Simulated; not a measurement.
# BaNaYWO6 (F-43m): converging the G0W0 gap

Wanted: a G0W0 gap for BaNaYWO6 (F-43m) that is converged in bands and cutoff, or an estimate of the limit.

Program: an electronic-structure code. Level of theory: G0W0 on PBE, plane waves, PAW; PAW set soft_1. Results are calculated unless marked as measured.

## Step 1: Set-up

Symmetry: F-43m, No. 216, cubic system. Conventional cell: a = 8.414 Å, b = 8.414 Å, c = 8.414 Å, α = 90.00°, β = 90.00°, γ = 90.00°. Na has 12 O at 2.98 Å nearest. Nearest to Ba lie 12 O at 2.98 Å. Y has 6 O at 2.25 Å nearest. Nearest to W lie 6 O at 1.96 Å. O has 1 W at 1.96 Å and 1 Y at 2.25 Å and 2 Ba at 2.98 Å and 2 Na at 2.98 Å nearest. Farther neighbours and most contacts between anions are not listed.

Coordinates:

```cif
data_structure
_symmetry_space_group_name_H-M 'P 1'
_symmetry_Int_Tables_number 1
_cell_length_a 5.9493
_cell_length_b 5.9493
_cell_length_c 5.9493
_cell_angle_alpha 60.000
_cell_angle_beta 60.000
_cell_angle_gamma 60.000
_cell_volume 148.90
loop_
_atom_site_label
_atom_site_type_symbol
_atom_site_fract_x
_atom_site_fract_y
_atom_site_fract_z
_atom_site_occupancy
Na1 Na 0.25000 0.25000 0.25000 1
Ba2 Ba 0.75000 0.75000 0.75000 1
Y3 Y 0.50000 0.50000 0.50000 1
W4 W 0.00000 0.00000 0.00000 1
O5 O 0.76755 0.23245 0.23245 1
O6 O 0.23245 0.76755 0.76755 1
O7 O 0.76755 0.76755 0.23245 1
O8 O 0.23245 0.23245 0.76755 1
O9 O 0.23245 0.76755 0.23245 1
O10 O 0.76755 0.23245 0.76755 1
```

The cell and positions are those that the Materials Project relaxed with its own functionals (PBE, PBE+U or r2SCAN), kept fixed. Spin-orbit coupling is left out unless a step names it.

## Step 2: 134 empty bands, screening to 54 eV

Now the one-shot GW correction: screening in the RPA, then the self-energy of the levels asked for. This step takes PAW set soft_1 files.

input.yaml reads:

```yaml
crystal:
  lattice:
    - [0.0, 4.20678254, 4.20678254]
    - [4.20678254, 0.0, 4.20678254]
    - [4.20678254, 4.20678254, 0.0]
  atoms:
    - { symbol: Na, position: [0.25, 0.25, 0.25] }
    - { symbol: Ba, position: [0.75, 0.75, 0.75] }
    - { symbol: "Y", position: [0.5, 0.5, 0.5] }
    - { symbol: W, position: [0.0, 0.0, 0.0] }
    - { symbol: O, position: [0.7675462, 0.2324538, 0.2324538] }
    - { symbol: O, position: [0.2324538, 0.7675462, 0.7675462] }
    - { symbol: O, position: [0.7675462, 0.7675462, 0.2324538] }
    - { symbol: O, position: [0.2324538, 0.2324538, 0.7675462] }
    - { symbol: O, position: [0.2324538, 0.7675462, 0.2324538] }
    - { symbol: O, position: [0.7675462, 0.2324538, 0.7675462] }
kpoints:
  mp_grid: { grid: [4, 4, 4] }
hamiltonian:
  xc: pbe
  pseudopotentials: { kind: paw, paw: { folder: soft_1 } }
scf:
  occupations: { method: fixed }
gw:
  n_empty_bands: 134
  ecut_chi: 54
  qp_bands: [v3, c3]
  qp_kpoints: band_edges
  screening: { model: contour_deformation }
```

Launch:

```
> dft run input.yaml --threads 2 --pin off --max-ram 92160MiB --backend cuda --events-out ev --progress --plain --runs-dir out --devices 1 --max-vram 13GiB
```

Numbers of over 12 decimals in the logs are rounded to 6 here.

Log:

```text
GPUs: using 1 of 1 available (devices: 1).
Engine: dft, x86_64-unknown-linux-gnu
Pseudopotentials: kind: paw
Pseudopotential: Na, paw, valence charge 9, recommended cutoff 420 eV (normal), soft_1/Na.paw
Pseudopotential: Ba, paw, valence charge 10, recommended cutoff 420 eV (normal), soft_1/Ba.paw
Pseudopotential: Y, paw, valence charge 11, recommended cutoff 420 eV (normal), soft_1/Y.paw
Pseudopotential: W, paw, valence charge 14, recommended cutoff 420 eV (normal), soft_1/W.paw
Pseudopotential: O, paw, valence charge 6, recommended cutoff 420 eV (normal), soft_1/O.paw
Functional definition: PBE
  parameter kappa = 0.804
  parameter beta = 0.066725
  exchange = pbe_x(kappa = kappa, mu = beta*pi^2/3)
  correlation = pbe_c(beta = beta)
device memory: the entry about to start is reckoned to put 1.9 GiB on a device that reports 48.1 GiB free (of which the cap on the GPU budget leaves the run 13.0 GiB)
GPU FFT provider: cuFFT
GPU libraries: cuBLAS 13.8.2, cuFFT 12.4.0, cuSOLVER 12.3.4
Crystal: 10 atoms, lattice volume = 148.895 Å³
Basis set: ecut = 420 eV, 2891 PW (Γ)
Bands: 50, of which v1, the nominal top of the filled ones, is band 40 counted from 1 (39 counted from 0)
Symmetry: 24 space group operations
Space group: F-43m (ITA 216), of the structure as read, at distance tolerance 5.3e-5 Å
k-points: 8 of 64 (time reversal used)
Non-local potential: Na, projectors of the file, l = 0: 3, l = 1: 2, l = 2: 1
Non-local potential: Ba, projectors of the file, l = 0: 3, l = 1: 2, l = 2: 2, l = 3: 2
Non-local potential: Y, projectors of the file, l = 0: 3, l = 1: 2, l = 2: 2, l = 3: 1
Non-local potential: W, projectors of the file, l = 0: 3, l = 1: 2, l = 2: 2, l = 3: 1
Non-local potential: O, projectors of the file, l = 0: 2, l = 1: 2, l = 2: 1
PAW form: soft (Blöchl's): semilocal exchange-correlation on the pseudo side does not see the compensation charge
PAW one-centre angular grid: Na, 110 points (default); XC on 64 Gauss nodes
PAW one-centre angular grid: Ba, 194 points (default); XC on 64 Gauss nodes
PAW one-centre angular grid: Y, 590 points (default); XC on 64 Gauss nodes
PAW one-centre angular grid: W, 590 points (default); XC on 64 Gauss nodes
PAW one-centre angular grid: O, 110 points (default); XC on 64 Gauss nodes
Initial density: superposition of atomic densities (chi_scale 0.1, normalization cell, long waves kept (reshape's long-wave potential 0.01 eV rms))
Initial wavefunctions: pseudopotential atomic-orbital guess
GPU buffer pool allocated for 64000 grid points (all kernels)
GPU transforms: local potential and band sums: pruned to the plane-wave sphere, on 40×40×40
Functional: x = pbe(κ = 0.804, μ = 0.219515), c = pbe(β = 0.066725)
SCF iter   1: F=—  HF=-25094.254116 eV  |F-HF|=—  |Δ(HF+E_count)|=         —  Δρ=8.36e-2  dr2=2.65e1  ethr=3.10e-3  ⟨swp⟩=5.2  Hψ=1333  notcnv=0  defer=52
preconditioner: auto → Resta (q_TF=auto, 2.460 Å⁻¹)  ε∞=4.1  [insulator: Δε(μ)=3.038 eV  Ē_g=13.447 eV  n_scr=26 (ndim 8)  ℏωp=23.6 eV  f_vac=0.000  ε∞_Penn≈4.1]
SCF iter   2: F=—  HF=-25087.823368 eV  |F-HF|=—  |Δ(HF+E_count)|=    6.43e0  Δρ=3.19e-2  dr2=1.78e0  ethr=3.10e-3  ⟨swp⟩=3.6  Hψ=920  notcnv=0  defer=56
SCF iter   3: F=—  HF=-25087.515268 eV  |F-HF|=—  |Δ(HF+E_count)|=   3.08e-1  Δρ=1.30e-2  dr2=2.90e-1  ethr=2.23e-3  ⟨swp⟩=2.2  Hψ=588  notcnv=0  defer=57
SCF iter   4: F=—  HF=-25087.503153 eV  |F-HF|=—  |Δ(HF+E_count)|=   1.21e-2  Δρ=6.90e-3  dr2=7.11e-2  ethr=3.62e-4  ⟨swp⟩=2.1  Hψ=610  notcnv=0  defer=57
SCF iter   5: F=—  HF=-25087.507418 eV  |F-HF|=—  |Δ(HF+E_count)|=   4.26e-3  Δρ=2.00e-3  dr2=9.06e-3  ethr=8.89e-5  ⟨swp⟩=2.0  Hψ=662  notcnv=0  defer=58
SCF iter   6: F=—  HF=-25087.509356 eV  |F-HF|=—  |Δ(HF+E_count)|=   1.94e-3  Δρ=1.46e-3  dr2=6.27e-3  ethr=1.13e-5  ⟨swp⟩=3.0  Hψ=808  notcnv=0  defer=59
SCF iter   7: F=—  HF=-25087.508436 eV  |F-HF|=—  |Δ(HF+E_count)|=   9.19e-4  Δρ=6.83e-4  dr2=1.37e-3  ethr=7.83e-6  ⟨swp⟩=2.0  Hψ=539  notcnv=0  defer=59
SCF iter   8: F=—  HF=-25087.508176 eV  |F-HF|=—  |Δ(HF+E_count)|=   2.60e-4  Δρ=1.35e-4  dr2=3.89e-5  ethr=1.71e-6  ⟨swp⟩=2.0  Hψ=539  notcnv=0  defer=59
SCF iter   9: F=—  HF=-25087.508165 eV  |F-HF|=—  |Δ(HF+E_count)|=   1.10e-5  Δρ=1.98e-5  dr2=8.25e-7  ethr=4.86e-8  ⟨swp⟩=2.0  Hψ=598  notcnv=0  defer=43
SCF iter  10: F=-25087.508165 eV  HF=-25087.508165 eV  |F-HF|=1.84e-8  |Δ(HF+E_count)|=   2.23e-8  Δρ=3.93e-6  dr2=3.40e-8  ethr=1.25e-10  ⟨swp⟩=12.2  Hψ=1873  notcnv=0
SCF 1 converged in 10 iterations: F = -25087.508165 eV  dr2 = 3.40e-8
  greatest PAW one-centre occupation: 1.000 electrons in one spin orbital (limit 2), on the W atom at site 3 (counted from 0), in its partial waves of l = 0
device memory: the entry about to start is reckoned to put 2.4 GiB on a device that reports 47.5 GiB free (of which the cap on the GPU budget leaves the run 13.0 GiB)
NSCF: frozen V_eff on 8 k-points
the band table was solved once the SCF had ended and its energy, with any forces and stress, was formed, with the checks that follow a solve (1528 applications of the Hamiltonian). They found nothing against the state; the energy, forces and stress were not computed again (output.eigenvalues in the input reference)
device memory: the entry about to start is reckoned to put 2.9 GiB on a device that reports 47.0 GiB free (of which the cap on the GPU budget leaves the run 13.0 GiB)
NSCF: frozen V_eff on 8 k-points
G₀W₀ screening: q 1/8
[... further progress lines ...]
device memory: the entry about to start is reckoned to put 0.8 GiB on a device that reports 43.9 GiB free (of which the cap on the GPU budget leaves the run 13.0 GiB)
NSCF: frozen V_eff on 1 k-points
SCF converged after 10 iterations
Free energy (F): -25087.508165 eV
Harris-Foulkes:  -25087.508165 eV  (|F-HF|=1.84e-8)
Internal energy: -25087.508165 eV  (E = F + TS)
E sigma→0 (E₀):  -25087.508165 eV
Fermi energy:    7.603760 eV
--- Per-component energies (eV) ---
  E_band       = -595.472455
  E_kinetic    = 2012.601771
  E_local      = -5545.443666  (includes V_loc(G=0)·N_el)
  E_nonlocal   = 684.287077
  E_hartree    = 2005.821736
  E_xc         = -1112.356274
  E_vxc        = -1161.958505  (∫ρ·V_xc dr)
  E_paw        = -17855.141453  (= ΣΔE_a)
  E_vpaw       = -596.612430  (= ΣTr[D̂ρ^β])
  E_aug_tail   = 0.004812  (compensation charges beyond the density's cutoff)
  E_ewald      = -5277.282168
  E_smearing   = -0.000000  (= −TS)
  E_closure    = -0.000000  (closes the sum)
  Σ components = -25087.508165   (vs F -25087.508165, Δ=0.00e0)
--- Band table (eV; the first three rows and the last of 8) ---
  k-point 0: bands = [... 36 lower, 7.0579, 7.6038, 7.6038, 7.6038, 10.1238, 10.1238, 10.1238, 12.0756, ... 6 higher]
  k-point 1: bands = [... 36 lower, 6.7777, 7.3874, 7.3874, 7.4828, 10.4673, 10.5828, 10.5828, 12.8068, ... 6 higher]
  k-point 2: bands = [... 36 lower, 6.8291, 7.1636, 7.1636, 7.3181, 10.8375, 11.0191, 11.0191, 13.5635, ... 6 higher]
  k-point 7: bands = [... 36 lower, 6.5843, 6.5972, 7.0777, 7.3094, 10.7873, 10.8909, 11.4315, 13.9011, ... 6 higher]
--- G₀W₀: contour deformation, 6 samples at zero and on the imaginary axis and 2 off it, 64 q-points, 134 empty bands' worth ---
  eigenvalues of the whole cell's RPA ε∞ on this k-mesh (on a slab, of 1 + 4πα/V) = 4.4686, 4.4686, 4.4686; static W/v taken at q = 0 is 0.223785
  bands read: the sum over 174 bands ends inside a degenerate multiplet in 1 slot, whose members it reads at an even weight; the widest, k=2: bands 174 to 175 (counted from 1) at 1/2 each
  gw.qp_kpoints: band_edges: 8 of 8 stored k-points solved, in 1 pass; an edge of the gap read off the rows below is read off those points alone
    ik  band        ε_KS         Σx   Σc(E_QP)       V_xc       Z   E_QP_lin       E_QP  E_QP is
     0    38      7.6038   -25.6993     4.9088   -20.6076  0.7317     7.4202     7.4208  root
     0    39      7.6038   -25.6993     4.9088   -20.6076  0.7317     7.4202     7.4208  root
     0    40      7.6038   -25.6993     4.9088   -20.6076  0.7317     7.4202     7.4208  root
     0    41     10.1238   -13.4330    -3.7247   -18.3578  0.7923    11.3434    11.3238  root
     0    42     10.1238   -13.4330    -3.7247   -18.3578  0.7923    11.3434    11.3238  root
     0    43     10.1238   -13.4330    -3.7247   -18.3578  0.7923    11.3434    11.3238  root
     1    38      7.3874   -25.3201     4.9005   -20.1907  0.7304     7.1575     7.1585  root
     1    39      7.3874   -25.3201     4.9005   -20.1907  0.7304     7.1575     7.1585  root
     1    40      7.4828   -25.5346     4.9229   -20.4031  0.7304     7.2734     7.2743  root
     1    41     10.4673   -14.0730    -3.8004   -19.1215  0.7856    11.7390    11.7154  root
     1    42     10.5828   -14.5167    -3.7194   -19.5130  0.7817    11.8845    11.8596  root
     1    43     10.5828   -14.5167    -3.7194   -19.5130  0.7817    11.8845    11.8596  root
     2    38      7.1636   -25.0377     4.9108   -19.8555  0.7287     6.8908     6.8923  root
     2    39      7.1636   -25.0377     4.9108   -19.8555  0.7287     6.8908     6.8923  root
     2    40      7.3181   -25.3094     4.9550   -20.1051  0.7282     7.0675     7.0688  root
     2    41     10.8375   -14.8824    -3.9254   -20.1045  0.7769    12.1628    12.1342  root
     2    42     11.0191   -15.4655    -3.8615   -20.6771  0.7709    12.4021    12.3692  root
     2    43     11.0191   -15.4655    -3.8615   -20.6771  0.7709    12.4021    12.3692  root
     3    38      7.2232   -25.1527     4.8915   -20.0106  0.7295     6.9712     6.9725  root
     3    39      7.2232   -25.1527     4.8915   -20.0106  0.7295     6.9712     6.9725  root
     3    40      7.5922   -25.6705     4.9098   -20.5732  0.7316     7.4041     7.4047  root
     3    41     10.0651   -13.2852    -3.8145   -18.2941  0.7937    11.2789    11.2594  root
     3    42     10.9135   -15.4292    -3.7535   -20.5300  0.7728    12.2921    12.2609  root
     3    43     10.9135   -15.4292    -3.7535   -20.5300  0.7728    12.2921    12.2609  root
[...]
6    42     11.4331   -16.8062    -3.9334   -22.2006  0.7574    12.9405    12.8940  root
     6    43     11.4331   -16.8062    -3.9334   -22.2006  0.7574    12.9405    12.8940  root
     7    38      6.5972   -25.7874     4.7881   -20.7362  0.7407     6.3327     6.3341  root
     7    39      7.0777   -24.7668     4.8473   -19.6497  0.7294     6.8065     6.8080  root
     7    40      7.3094   -25.1725     4.9111   -20.0089  0.7288     7.0556     7.0569  root
     7    41     10.7873   -14.9092    -3.8588   -20.0770  0.7772    12.1248    12.0962  root
     7    42     10.8909   -15.4698    -3.7708   -20.5886  0.7728    12.2699    12.2388  root
     7    43     11.4315   -16.7905    -3.9392   -22.1897  0.7575    12.9379    12.8915  root
```

Wall time 21 s (1 × NVIDIA H100 80GB HBM3 (shared by 6 runs) with 2 threads of AMD EPYC 7R13 (Zen 3), shared host); peak memory 1.2 GiB.

Numbers from this step:

- bands summed: 174
- RPA ε∞ on this mesh (eigenvalues): 4.469, 4.469, 4.469
- plane waves in the screening matrix: 137
- q-points in the mesh: 64
- G0W0 gap on the mesh: 3.807 eV
- k of the valence top: 0, 0, 0
- k of the conduction bottom: 0, -0.5, -0.5
- starting gap on the mesh: 2.427 eV
- Z at the valence top: 0.7317
- Z at the conduction bottom: 0.7942
- least direct G0W0 gap on the computed points: 3.839 eV

The gap on the mesh goes from 2.43 eV to 3.81 eV, a correction of +1.38 eV. Between the two edge states, bare exchange in place of the xc potential would open the gap by 10.17 eV, and correlation takes back 8.79 eV.

## Step 3: 379 empty bands, screening to 108 eV

Bands and screening cutoff are moved together, since each hides the error of the other.

Edit input.yaml of step 2 so:

```diff
@@ -24,4 +24,4 @@
 gw:
-  n_empty_bands: 134
-  ecut_chi: 54
+  n_empty_bands: 379
+  ecut_chi: 108
   qp_bands: [v3, c3]
```

Log:

```text
GPUs: using 1 of 1 available (devices: 1).
[...]
GPU FFT provider: cuFFT
GPU libraries: cuBLAS 13.8.2, cuFFT 12.4.0, cuSOLVER 12.3.4
Crystal: 10 atoms, lattice volume = 148.895 Å³
Basis set: ecut = 420 eV, 2891 PW (Γ)
Bands: 50, of which v1, the nominal top of the filled ones, is band 40 counted from 1 (39 counted from 0)
Symmetry: 24 space group operations
[...]
k-points: 8 of 64 (time reversal used)
[...]
GPU buffer pool allocated for 64000 grid points (all kernels)
[...]
SCF iter   1: F=—  HF=-25094.254116 eV  |F-HF|=—  |Δ(HF+E_count)|=         —  Δρ=8.36e-2  dr2=2.65e1  ethr=3.10e-3  ⟨swp⟩=5.2  Hψ=1333  notcnv=0  defer=52
[...]
SCF iter  10: F=-25087.508165 eV  HF=-25087.508165 eV  |F-HF|=1.84e-8  |Δ(HF+E_count)|=   2.23e-8  Δρ=3.93e-6  dr2=3.40e-8  ethr=1.25e-10  ⟨swp⟩=12.2  Hψ=1873  notcnv=0
SCF 1 converged in 10 iterations: F = -25087.508165 eV  dr2 = 3.40e-8
[...]
NSCF: frozen V_eff on 8 k-points
[...]
G₀W₀ screening: q 1/8
[... further progress lines ...]
[...]
SCF converged after 10 iterations
Free energy (F): -25087.508165 eV
[...]
Internal energy: -25087.508165 eV  (E = F + TS)
E sigma→0 (E₀):  -25087.508165 eV
Fermi energy:    7.603760 eV
[...]
--- Band table (eV; the first three rows and the last of 8) ---
  k-point 0: bands = [... 36 lower, 7.0579, 7.6038, 7.6038, 7.6038, 10.1238, 10.1238, 10.1238, 12.0756, ... 6 higher]
  k-point 1: bands = [... 36 lower, 6.7777, 7.3874, 7.3874, 7.4828, 10.4673, 10.5828, 10.5828, 12.8068, ... 6 higher]
  k-point 2: bands = [... 36 lower, 6.8291, 7.1636, 7.1636, 7.3181, 10.8375, 11.0191, 11.0191, 13.5635, ... 6 higher]
  k-point 7: bands = [... 36 lower, 6.5843, 6.5972, 7.0777, 7.3094, 10.7873, 10.8909, 11.4315, 13.9011, ... 6 higher]
[...]
0    38      7.6038   -25.6993     4.6698   -20.6076  0.7232     7.1784     7.1818  root
     0    39      7.6038   -25.6993     4.6698   -20.6076  0.7232     7.1784     7.1818  root
     0    40      7.6038   -25.6993     4.6698   -20.6076  0.7232     7.1784     7.1818  root
     0    41     10.1238   -13.4330    -4.0769   -18.3578  0.7864    10.9809    10.9717  root
     0    42     10.1238   -13.4330    -4.0769   -18.3578  0.7864    10.9809    10.9717  root
     0    43     10.1238   -13.4330    -4.0769   -18.3578  0.7864    10.9809    10.9717  root
     1    38      7.3874   -25.3201     4.6684   -20.1907  0.7222     6.9222     6.9265  root
     1    39      7.3874   -25.3201     4.6684   -20.1907  0.7222     6.9222     6.9265  root
[...]
7    40      7.3094   -25.1725     4.6852   -20.0089  0.7207     6.8261     6.8310  root
     7    41     10.7873   -14.9092    -4.2290   -20.0770  0.7701    11.7398    11.7260  root
     7    42     10.8909   -15.4698    -4.1412   -20.5886  0.7653    11.8837    11.8684  root
     7    43     11.4315   -16.7905    -4.3206   -22.1897  0.7489    12.5333    12.5101  root
```

Wall time 26 s (1 × NVIDIA H100 80GB HBM3 (shared by 6 runs) with 2 threads); peak memory 1.6 GiB.

Numbers from this step:

- bands summed: 419
- RPA ε∞ on this mesh (eigenvalues): 4.444, 4.444, 4.444
- plane waves in the screening matrix: 339
- q-points in the mesh: 64
- G0W0 gap on the mesh: 3.687 eV
- k of the valence top: 0, 0, 0
- k of the conduction bottom: 0, -0.5, -0.5
- starting gap on the mesh: 2.427 eV
- Z at the valence top: 0.7232
- Z at the conduction bottom: 0.7885
- least direct G0W0 gap on the computed points: 3.717 eV

Against the run with 4×4×4 mesh, 134 empty bands, screening to 54 eV, PAW set soft_1 files, the gap moves by −0.12 eV.

## Step 4: 816 empty bands, screening to 180 eV

Edit input.yaml of step 3 so:

```diff
@@ -24,4 +24,4 @@
 gw:
-  n_empty_bands: 379
-  ecut_chi: 108
+  n_empty_bands: 816
+  ecut_chi: 180.0
   qp_bands: [v3, c3]
```

Log:

```text
GPUs: using 1 of 1 available (devices: 1).
[...]
GPU FFT provider: cuFFT
GPU libraries: cuBLAS 13.8.2, cuFFT 12.4.0, cuSOLVER 12.3.4
Crystal: 10 atoms, lattice volume = 148.895 Å³
Basis set: ecut = 420 eV, 2891 PW (Γ)
Bands: 50, of which v1, the nominal top of the filled ones, is band 40 counted from 1 (39 counted from 0)
Symmetry: 24 space group operations
[...]
k-points: 8 of 64 (time reversal used)
[...]
1    39      7.3874   -25.3201     4.4573   -20.1907  0.7171     6.7059     6.7155  root
[...]
7    40      7.3094   -25.1725     4.4783   -20.0089  0.7157     6.6138     6.6242  root
     7    41     10.7873   -14.9092    -4.4310   -20.0770  0.7668    11.5322    11.5240  root
     7    42     10.8909   -15.4698    -4.3517   -20.5886  0.7618    11.6670    11.6580  root
     7    43     11.4315   -16.7905    -4.5510   -22.1897  0.7448    12.2933    12.2796  root
[key lines of the parts left out:]
SCF converged after 10 iterations
Free energy (F): -25087.508165 eV
Fermi energy:    7.603760 eV
```

Elapsed: 69 s, on 1 × NVIDIA H100 80GB HBM3 (shared by 6 runs) with 2 threads; peak memory 2.6 GiB.

Numbers from this step:

```
bands summed                                 : 856
RPA ε∞ on this mesh (eigenvalues)            : 4.426, 4.426, 4.426
plane waves in the screening matrix          : 869
G0W0 gap on the mesh                         : 3.730 eV
k of the valence top                         : 0, 0, 0
k of the conduction bottom                   : 0, -0.5, -0.5
starting gap on the mesh                     : 2.427 eV
least direct G0W0 gap on the computed points : 3.759 eV
```

Against the run with 4×4×4 mesh, 379 empty bands, screening to 108 eV, PAW set soft_1 files, the gap moves by +0.04 eV.

(Part 1 of 2 ends here.)

[Paths, hosts, dates, memory and timing lines, banners, echoed tables and standing remarks are left out of the program output.]

[Logs are printed without paths, hosts, clocks, repeated set-up lines and the standing remarks that a program may print on its own settings, such as how far it seeks lower states.]

[Runs of the session that timed out or met a known fault of the program may be left out.]

[Cells called generated may have been cut or substituted from an entry of the Crystallography Open Database or the Materials Project.]

[Hosts, paths, dates, database ids (printed as entryN), source tags and the programs' standing remarks are cut or masked in the printed files.]
